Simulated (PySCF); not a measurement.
Gas-phase reaction: 2 Sb + 3 SbCl5 → 5 SbCl3

Energies from PySCF (xtb for GFN2), thermal terms from the rigid-rotor harmonic-oscillator model, ideal gas at 1 bar. † marks an energy on the PBE0/def2-TZVP geometry and frequencies; other levels use their own. MP2 and CCSD(T) freeze the core. Open shells (unrestricted): Sb (multiplicity 4); the rest are closed-shell singlets. GFN2 has no spin-polarisation term. Sb: scalar-relativistic def2 core potential, no spin-orbit coupling. MP2 isn't extrapolated to the basis-set limit. CCSD(T) isn't extrapolated to the basis-set limit.

```tsv
level	ΔH°(298 K), kJ
CCSD(T)/def2-SVP†	-752
GFN2-xTB	-1111
HF/def2-TZVP†	-750
M06-2X/def2-TZVP†	-798
MP2/def2-SVP†	(withheld)
MP2/def2-TZVPP†	-864
PBE/def2-TZVP†	(withheld)
PBE0/def2-QZVP†	(withheld)
PBE0/def2-SVP†	(withheld)
LDA/def2-TZVP†	-1038
```

### Question
Complete the blanks.

### Answer

- MP2/def2-SVP†, ΔH°(298 K), kJ: -719
- PBE/def2-TZVP†, ΔH°(298 K), kJ: -1014
- PBE0/def2-QZVP†, ΔH°(298 K), kJ: -962
- PBE0/def2-SVP†, ΔH°(298 K), kJ: -916
